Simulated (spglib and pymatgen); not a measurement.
# Rb2Zn3S4 in Ibam

```cif
data_Rb8S16Zn12
_chemical_formula_sum 'Rb8 Zn12 S16'
_space_group_name_H-M_alt 'Ibam'
_space_group_IT_number 72
_space_group_name_Hall '-I 2 2c'
_cell_length_a 5.74755
_cell_length_b 11.11421
_cell_length_c 13.53429
_cell_angle_alpha 90.000
_cell_angle_beta 90.000
_cell_angle_gamma 90.000
loop_
_atom_site_label
_atom_site_type_symbol
_atom_site_symmetry_multiplicity
_atom_site_Wyckoff_symbol
_atom_site_fract_x
_atom_site_fract_y
_atom_site_fract_z
_atom_site_occupancy
Rb1 Rb 8 j 0.23453 0.12121 0.00000 1
Zn1 Zn 4 b 0.00000 0.50000 0.25000 1
Zn2 Zn 8 g 0.00000 0.22410 0.25000 1
S1 S 16 k 0.22212 0.36732 0.15158 1
```

Question: How many optical modes are there at Γ, of which symmetry, and which show in IR and Raman spectra?

Answer: Point group mmm, 18 atoms in the primitive cell, 54 modes. Γ = 6Ag + 8B1g + 6B2g + 7B3g + 5Au + 7B1u + 7B2u + 8B3u. Acoustic: B1u + B2u + B3u. IR active: 6B1u + 6B2u + 7B3u. Raman active: 6Ag + 8B1g + 6B2g + 7B3g. Silent: 5Au. (Labels as in phonopy's character tables, standard setting.)

Coordinates from mp-1189283 of the Materials Project (computed, not measured). (spglib and pymatgen; tolerance 0.01 Å.)
